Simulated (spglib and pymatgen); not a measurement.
```yaml
crystal:
  lattice:
    - [6.83231, 3.94464, 1.93391]
    - [-6.83231, 3.94464, 1.93391]
    - [0.00000, -7.88927, 1.93391]
  atoms:
    - { symbol: Nd, position: [0.40600, 0.03094, 0.28269] }
    - { symbol: Nd, position: [0.59400, 0.96906, 0.71731] }
    - { symbol: Nd, position: [0.28269, 0.40600, 0.03094] }
    - { symbol: Nd, position: [0.71731, 0.59400, 0.96906] }
    - { symbol: Nd, position: [0.03094, 0.28269, 0.40600] }
    - { symbol: Nd, position: [0.96906, 0.71731, 0.59400] }
    - { symbol: Pt, position: [0.00000, 0.00000, 0.00000] }
    - { symbol: Pt, position: [0.50000, 0.50000, 0.50000] }
    - { symbol: Pt, position: [0.22175, 0.05725, 0.55553] }
    - { symbol: Pt, position: [0.77825, 0.94275, 0.44447] }
    - { symbol: Pt, position: [0.55553, 0.22175, 0.05725] }
    - { symbol: Pt, position: [0.44447, 0.77825, 0.94275] }
    - { symbol: Pt, position: [0.05725, 0.55553, 0.22175] }
    - { symbol: Pt, position: [0.94275, 0.44447, 0.77825] }
```

### Question
Convert this structure to an XYZ file.

### Answer

```xyz
14
Lattice="6.8323 3.9446 1.9339 -6.8323 3.9446 1.9339 0.0000 -7.8893 1.9339" Properties=species:S:1:pos:R:3 pbc="T T T"
Nd     2.5625    -0.5066     1.3917
Nd    -2.5625     0.5066     4.4100
Nd    -0.8425     2.4725     1.3917
Nd     0.8425    -2.4725     4.4100
Nd    -1.7200    -1.9659     1.3917
Nd     1.7200     1.9659     4.4100
Pt     6.8323     3.9446     1.9339
Pt     0.0000     0.0000     2.9009
Pt     1.1239    -3.2822     1.6139
Pt    -1.1239     3.2822     4.1878
Pt     2.2805     2.6144     1.6139
Pt    -2.2805    -2.6144     4.1878
Pt    -3.4044     0.6677     1.6139
Pt     3.4044    -0.6677     4.1878
```

Structure: Materials Project mp-1103688, relaxed with DFT. By spglib and pymatgen, symprec 0.01 Å.
